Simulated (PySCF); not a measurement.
Gas-phase reaction: Ga₂H₆ + 6 O → 2 Ga(OH)₃

Method: PySCF energies plus ideal-gas RRHO corrections (1 bar). † marks an energy on the PBE0/def2-TZVP geometry and frequencies; other levels use their own. CCSD(T) freezes the core. 6-31G* has spherical d functions here. Open shells (unrestricted): O (multiplicity 3, electronic degeneracy 9); the rest are closed-shell singlets. Spin-orbit splitting is ignored; it lowers the true energy and changes the entropy of O. Ga: all electrons, no relativistic terms. Ga₂H₆, Ga(OH)₃: computed as isolated molecules; such fragments, hydroxides, amides, oligomers or adducts are transient or little studied in the gas. CCSD(T) isn't extrapolated to the basis-set limit; its ΔH°(298 K) is -2831.1 kJ in def2-SVP and -3021.6 kJ in def2-TZVPP. The harmonic model lacks anharmonicity and excited electronic states, which grow with temperature; levels with a mode under 35 cm⁻¹ are left out.

ΔH° and ΔS° at 298 K: CCSD(T)/def2-SVP† -2831 kJ, -634 J/K; HF/6-31G* -1626 kJ, -642 J/K; HF/def2-TZVP† -1805 kJ, -634 J/K; PBE0/def2-TZVP -3031 kJ, -634 J/K; LDA/def2-TZVP† -3774 kJ, -634 J/K.

### Question
With the heat capacities included, give log10 K (1 bar) at 500, 600, 1000, 1200, 1400 K from CCSD(T)/def2-SVP†, HF/6-31G*, HF/def2-TZVP†, PBE0/def2-TZVP, LDA/def2-TZVP†.

### Answer
| T (K) | CCSD(T)/def2-SVP† | HF/6-31G* | HF/def2-TZVP† | PBE0/def2-TZVP | LDA/def2-TZVP† |
|---|---|---|---|---|---|
| 500 | 262.5 | 136.2 | 155.3 | 283.4 | 361.0 |
| 600 | 213.2 | 107.9 | 123.8 | 230.6 | 295.3 |
| 1000 | 114.4 | 51.0 | 60.7 | 124.8 | 163.6 |
| 1200 | 89.6 | 36.7 | 44.9 | 98.3 | 130.7 |
| 1400 | 71.9 | 26.5 | 33.6 | 79.4 | 107.1 |
